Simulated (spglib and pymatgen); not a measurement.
Space group I4/mmm (No. 139); a = 4.176 Å, b = 4.176 Å, c = 9.929 Å, α = 90.00°, β = 90.00°, γ = 90.00°

| atom | site | symmetry | x | y | z |
|---|---|---|---|---|---|
| Pr | 2a | 4/mmm | 0.0000 | 0.0000 | 0.0000 |
| P | 4e | 4mm | 0.0000 | 0.0000 | 0.3870 |
| Pd | 4d | -4m2 | 0.0000 | 0.5000 | 0.2500 |

Problem. Which lines does a powder of this crystal give with Cu Kα radiation (λ = 1.54184 Å)?

Solution. Simulated powder pattern, Cu Kα, λ = 1.54184 Å (kinematic, ideal powder, no thermal factors, no anomalous dispersion; the 30 strongest lines at most, above 1 %, up to 2θ = 90°):

```
2θ (°)  d (Å)  I/Imax (%)    hkl
------  -----  ----------  -----
17.87   4.965         5.3  (002)
23.11   3.849          18  (101)
34.58   2.594          23  (103)
35.37   2.538         100  (112)
36.19   2.482          16  (004)
43.34   2.088          36  (200)
47.23   1.925         1.5  (202)
47.87   1.900         5.4  (114)
49.68   1.835         5.1  (211)
50.92   1.793         9.7  (105)
56.59   1.626          11  (213)
57.69   1.598          16  (204)
62.96   1.476          11  (220)
64.56   1.444          13  (116)
69.04   1.360         7.7  (215)
70.06   1.343         1.5  (107)
73.86   1.283         2.5  (303)
74.33   1.276          21  (312)
74.82   1.269         7.0  (224)
76.80   1.241         3.0  (008)
82.79   1.166         2.0  (314)
84.16   1.150         1.1  (321)
85.12   1.140         2.3  (305)
86.08   1.130         1.8  (217)
89.69   1.093         3.2  (323)
```

Structure: Materials Project mp-1206418, relaxed with DFT. Worked out with spglib and pymatgen to 0.01 Å.
